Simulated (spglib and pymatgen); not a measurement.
TmPt₃ in Pm-3m

```cif
data_Pt3Tm
_chemical_formula_sum 'Tm1 Pt3'
_space_group_name_H-M_alt 'Pm-3m'
_space_group_IT_number 221
_space_group_name_Hall '-P 4 2 3'
_cell_length_a 4.06375
_cell_length_b 4.06375
_cell_length_c 4.06375
_cell_angle_alpha 90.000
_cell_angle_beta 90.000
_cell_angle_gamma 90.000
loop_
_atom_site_label
_atom_site_type_symbol
_atom_site_symmetry_multiplicity
_atom_site_Wyckoff_symbol
_atom_site_fract_x
_atom_site_fract_y
_atom_site_fract_z
_atom_site_occupancy
Tm1 Tm 1 a 0.00000 0.00000 0.00000 1
Pt1 Pt 3 c 0.00000 0.50000 0.50000 1
```

Q: Decompose the zone-centre vibrations into irreducible representations and say which are IR or Raman active.

A: Point group m-3m, 4 atoms in the primitive cell, 12 modes. Γ = 3T1u + T2u. Acoustic: T1u. IR active: 2T1u. Raman active: none. Silent: T2u. (Labels as in phonopy's character tables, standard setting.)

Coordinates from mp-2351 of the Materials Project (computed, not measured). By spglib and pymatgen, symprec 0.01 Å.
